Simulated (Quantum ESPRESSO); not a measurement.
**Converging the plane-wave cutoff: ZnO (P3m1, 4 atoms in the cell)**

```
CELL_PARAMETERS angstrom
      3.25975     0.00000     0.00000
     -1.62987     2.82303     0.00000
      0.00000     0.00000     5.22563
ATOMIC_POSITIONS crystal
  Zn 0.66667 0.33333 0.50957
  Zn 0.33333 0.66667 0.00000
  O  0.66667 0.33333 0.88200
  O  0.33333 0.66667 0.38200
```

Method: PBE, PSlibrary PAW (PBE) pseudopotentials (plane waves; Quantum ESPRESSO).

Base settings: ecutwfc = 55 Ry; ecutrho = 330 Ry; occupations = smearing; smearing = fd; degauss = 0.00147 Ry; potentials = {Zn: Zn.pbe-dn-kjpaw_psl.1.0.0.UPF, O: O.pbe-n-kjpaw_psl.0.1.UPF}; K_POINTS = automatic 3 3 2 0 0 0; conv_thr = 1e-11 Ry.

Moved along: ecutrho.

The second cell is the first with its lattice scaled by 0.98.

The mesh stays at the base's, so the ladder's end is converged at best in this setting alone.

Only quantities that move along the ladder and can be compared are tabulated; the gap is left out on so coarse a mesh.

The count of work is k-points × plane waves × bands × iterations; it is no time. 

The starting cell has typed, rounded lattice constants, without a prior relaxation at this level. Its lattice was rescaled by up to half a per cent. One atom was moved a little off its site on purpose.

| ecutwfc | free energy less the last step's (meV/atom) | energy of the compressed cell less the first (meV/atom) | pressure (GPa) | largest difference of a force vector from the last step's (eV/Å) | count of work / last |
|---|---|---|---|---|---|
| 19 Ry | 23216.28 | -216.66 | -1058.46 | 0.665 | 0.053 |
| 22 Ry | 10497.68 | -116.42 | -567.48 | 0.085 | 0.064 |
| 25 Ry | 4446.00 | 120.37 | -283.43 | 0.069 | 0.077 |
| 28 Ry | 1801.72 | 119.62 | -133.20 | 0.046 | 0.091 |
| 30 Ry | 1004.34 | 30.49 | -80.02 | 0.050 | 0.11 |
| 33 Ry | 363.15 | 39.70 | -29.75 | 0.010 | 0.12 |
| 38 Ry | 98.73 | 37.15 | -2.33 | 0.007 | 0.17 |
| 44 Ry | 56.08 | 38.09 | 2.82 | 0.002 | 0.20 |
| 50 Ry | 39.56 | 37.63 | 2.36 | 0.001 | 0.25 |
| 55 Ry | 24.63 | 37.50 | 2.47 | 0.000 | 0.27 |
| 61 Ry | 13.14 | 37.49 | 3.03 | 0.000 | 0.34 |
| 66 Ry | 8.85 | 37.27 | 3.38 | 0.000 | 0.35 |
| 74 Ry | 5.91 | 37.28 | 3.52 | 0.000 | 0.46 |
| 82 Ry | 3.73 | 37.33 | 3.51 | 0.000 | 0.53 |
| 96 Ry | 1.43 | 37.31 | 3.65 | 0.000 | 0.62 |
| 110 Ry | 0.94 | 37.29 | 3.66 | 0.000 | 0.82 |
| 132 Ry | 0.00 | 37.28 | 3.67 | 0.000 | 1.0 |

Coarsest ecutwfc that holds the pressure within 0.05 GPa of the last step, with all finer ones: 96 Ry; the step before is off by 0.16 GPa.

State of the free energy at the end of the ladder: still drifting one way, by 1.4 meV/atom over the last two steps, so the last step is no safe reference.

Coarsest ecutwfc that holds the energy of the compressed cell less the first within 1 meV/atom of the last step, with all finer ones: 38 Ry, at 0.17 of the last step's count of work; the step before is off by 2.4 meV/atom.

The energy difference between the two cells stays within 1 meV/atom of the last step's from 38 Ry on, the total only from 110 Ry on: much of the error is common to both cells and cancels.

At the lowest cutoff the pressure lies 1060 GPa under the last step's, the usual sign of Pulay stress in an incomplete plane-wave basis.
